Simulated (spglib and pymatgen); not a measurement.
Space group Fm-3m (No. 225); a = 8.6652 Å, b = 8.6652 Å, c = 8.6652 Å, α = 90.00°, β = 90.00°, γ = 90.00°

| atom | site | symmetry | x | y | z |
|---|---|---|---|---|---|
| Rb | 8c | -43m | 0.2500 | 0.2500 | 0.2500 |
| Ag | 4b | m-3m | 0.5000 | 0.5000 | 0.5000 |
| Pd | 4a | m-3m | 0.0000 | 0.0000 | 0.0000 |
| F | 24e | 4m.m | 0.0000 | 0.0000 | 0.2391 |

**Question.** Generate every atomic position in the conventional cell.

**Answer.** 40 atoms, in fractional coordinates:

```csv
atom,x,y,z
Rb,0.2500,0.2500,0.2500
Rb,0.2500,0.2500,0.7500
Rb,0.2500,0.7500,0.2500
Rb,0.2500,0.7500,0.7500
Rb,0.7500,0.2500,0.2500
Rb,0.7500,0.2500,0.7500
Rb,0.7500,0.7500,0.2500
Rb,0.7500,0.7500,0.7500
Ag,0.0000,0.0000,0.5000
Ag,0.0000,0.5000,0.0000
Ag,0.5000,0.0000,0.0000
Ag,0.5000,0.5000,0.5000
Pd,0.0000,0.0000,0.0000
Pd,0.0000,0.5000,0.5000
Pd,0.5000,0.0000,0.5000
Pd,0.5000,0.5000,0.0000
F,0.0000,0.0000,0.2391
F,0.0000,0.0000,0.7609
F,0.0000,0.2391,0.0000
F,0.0000,0.2609,0.5000
F,0.0000,0.5000,0.2609
F,0.0000,0.5000,0.7391
F,0.0000,0.7391,0.5000
F,0.0000,0.7609,0.0000
F,0.2391,0.0000,0.0000
F,0.2391,0.5000,0.5000
F,0.2609,0.0000,0.5000
F,0.2609,0.5000,0.0000
F,0.5000,0.0000,0.2609
F,0.5000,0.0000,0.7391
F,0.5000,0.2391,0.5000
F,0.5000,0.2609,0.0000
F,0.5000,0.5000,0.2391
F,0.5000,0.5000,0.7609
F,0.5000,0.7391,0.0000
F,0.5000,0.7609,0.5000
F,0.7391,0.0000,0.5000
F,0.7391,0.5000,0.0000
F,0.7609,0.0000,0.0000
F,0.7609,0.5000,0.5000
```

Coordinates from mp-1110603 of the Materials Project (computed, not measured). By spglib and pymatgen, symprec 0.01 Å.
